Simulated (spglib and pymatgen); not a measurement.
# Sm3Lu in P6₃/mmc

Space group P6₃/mmc (No. 194); a = 7.3302 Å, b = 7.3302 Å, c = 5.7054 Å, α = 90.00°, β = 90.00°, γ = 120.00°

| atom | site | symmetry | x | y | z |
|---|---|---|---|---|---|
| Sm | 6h | mm2 | 0.1683 | 0.3366 | 0.2500 |
| Lu | 2d | -6m2 | 0.6667 | 0.3333 | 0.2500 |

In the conventional cell, repeated periodically, the Lu atom at (0.6667, 0.3333, 0.2500) of the first cell is replaced by Sc; no atom relaxes.

Give the symmetry of the changed crystal and its independent sites.

Hexagonal, point group -6m2 (order 12, from 24), Pearson symbol hP8. Geometry alone; nothing is said of energy. Sites in one of the equivalent settings:

Space group P-6m2 (No. 187); a = b = 7.3302 Å, c = 5.7054 Å, α = β = 90.00°, γ = 120.00°

```tsv
atom	site	symmetry	x	y	z
Sm	3k	mm2	0.3366	0.1683	0.5000
Sm	3j	mm2	0.1683	0.3366	0.0000
Sc	1e	-6m2	0.6667	0.3333	0.0000
Lu	1d	-6m2	0.3333	0.6667	0.5000
```

Structure: Materials Project mp-1187028, relaxed with DFT. (spglib and pymatgen; tolerance 0.01 Å.)
